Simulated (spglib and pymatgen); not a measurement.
**NaAsF6 in R-3**

Space group R-3, hexagonal axes (No. 148); a = b = 5.097 Å, c = 14.122 Å, α = β = 90.00°, γ = 120.00°

```csv
atom,site,symmetry,x,y,z
Na,3b,-3.,0.0000,0.0000,0.5000
As,3a,-3.,0.0000,0.0000,0.0000
F,18f,1,0.0047,0.2814,0.0714
```

Q: Generate every atomic position in the conventional cell.

A: 24 atoms, in fractional coordinates:

```csv
atom,x,y,z
Na,0.0000,0.0000,0.5000
Na,0.3333,0.6667,0.1667
Na,0.6667,0.3333,0.8333
As,0.0000,0.0000,0.0000
As,0.3333,0.6667,0.6667
As,0.6667,0.3333,0.3333
F,0.0047,0.2814,0.0714
F,0.0519,0.3900,0.7381
F,0.0566,0.6714,0.5953
F,0.2767,0.9953,0.0714
F,0.2814,0.2767,0.9286
F,0.3286,0.3853,0.5953
F,0.3380,0.9481,0.7381
F,0.3853,0.0566,0.4047
F,0.3900,0.3380,0.2619
F,0.6100,0.6620,0.7381
F,0.6147,0.9434,0.5953
F,0.6620,0.0519,0.2619
F,0.6714,0.6147,0.4047
F,0.7186,0.7233,0.0714
F,0.7233,0.0047,0.9286
F,0.9434,0.3286,0.4047
F,0.9481,0.6100,0.2619
F,0.9953,0.7186,0.9286
```

Coordinates from mp-1079088 of the Materials Project (computed, not measured). Analysis: spglib and pymatgen, 0.01 Å.
